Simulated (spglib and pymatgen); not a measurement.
Space group Pbcn (No. 60); a = 4.6814 Å, b = 5.6562 Å, c = 5.1429 Å, α = β = γ = 90.00°

```csv
atom,site,symmetry,x,y,z
Zn,4c,.2.,0.0000,0.1626,0.7500
F,8d,1,0.2315,0.1115,0.4194
```

In the conventional cell, repeated periodically, the Zn atom at (0.0000, 0.1626, 0.7500) of the first cell is removed; no atom relaxes.

### Question
Give the symmetry of the changed crystal and its independent sites.

### Answer
Monoclinic, point group 2 (order 2, from 8), Pearson symbol mP11. (No energy is implied.) Sites in one of the equivalent settings:

Space group P2 (No. 3); a = 4.681 Å, b = 5.656 Å, c = 5.143 Å, α = β = γ = 90.00°

```csv
atom,site,symmetry,x,y,z
Zn,1d,2,0.5000,0.6626,0.5000
Zn,1c,2,0.5000,0.3374,0.0000
Zn,1a,2,0.0000,0.8374,0.0000
F,2e,1,0.2685,0.6115,0.1694
F,2e,1,0.2685,0.3885,0.6694
F,2e,1,0.2315,0.8885,0.6694
F,2e,1,0.2315,0.1115,0.1694
```

Coordinates from mp-7709 of the Materials Project (computed, not measured). (spglib and pymatgen; tolerance 0.01 Å.)
